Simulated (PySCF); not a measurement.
Gas-phase reaction: 2 AlCH3 + 6 CH3 → 2 AlH(CH3)2 + C4H10 (isobutane)

Energies from PySCF, thermal terms from the rigid-rotor harmonic-oscillator model, ideal gas at 1 bar. † marks an energy on the PBE0/def2-TZVP geometry and frequencies; other levels use their own. CCSD(T) freezes the core. 6-31G* has spherical d functions here. Open shells (unrestricted): CH3 (multiplicity 2); the rest are closed-shell singlets. B3LYP is the form with VWN-RPA correlation. Methyl groups turn as free rotors in AlH(CH3)2. AlCH3, AlH(CH3)2: computed as isolated molecules; such fragments, hydroxides, amides, oligomers or adducts are transient or little studied in the gas. CCSD(T) isn't extrapolated to the basis-set limit. The harmonic model lacks anharmonicity and excited electronic states, which grow with temperature; levels with a mode under 35 cm⁻¹ are left out. Internal rotation in C4H10 (isobutane) is treated as a harmonic vibration of one conformer, which makes the entropy rough.

ΔH° and ΔS° at 298 K: B3LYP/6-31G* -1306 kJ, -738 J/K; B3LYP/def2-TZVP† -1263 kJ, -733 J/K; CCSD(T)/def2-SVP† -1321 kJ, -733 J/K; HF/def2-TZVP† -922 kJ, -733 J/K; M06-2X/def2-TZVP† -1368 kJ, -733 J/K.

Q: With the heat capacities included, give log10 K (1 bar) at 500, 600, 1000, 1600, 1800 K from B3LYP/6-31G*, B3LYP/def2-TZVP†, CCSD(T)/def2-SVP†, HF/def2-TZVP†, M06-2X/def2-TZVP†.

A: 
| T (K) | B3LYP/6-31G* | B3LYP/def2-TZVP† | CCSD(T)/def2-SVP† | HF/def2-TZVP† | M06-2X/def2-TZVP† |
|---|---|---|---|---|---|
| 500 | 97.5 | 93.4 | 99.4 | 57.8 | 104.3 |
| 600 | 74.6 | 71.2 | 76.2 | 41.6 | 80.3 |
| 1000 | 28.9 | 27.0 | 30.0 | 9.2 | 32.5 |
| 1600 | 3.6 | 2.6 | 4.5 | -8.5 | 6.0 |
| 1800 | -1.0 | -1.8 | -0.1 | -11.7 | 1.2 |
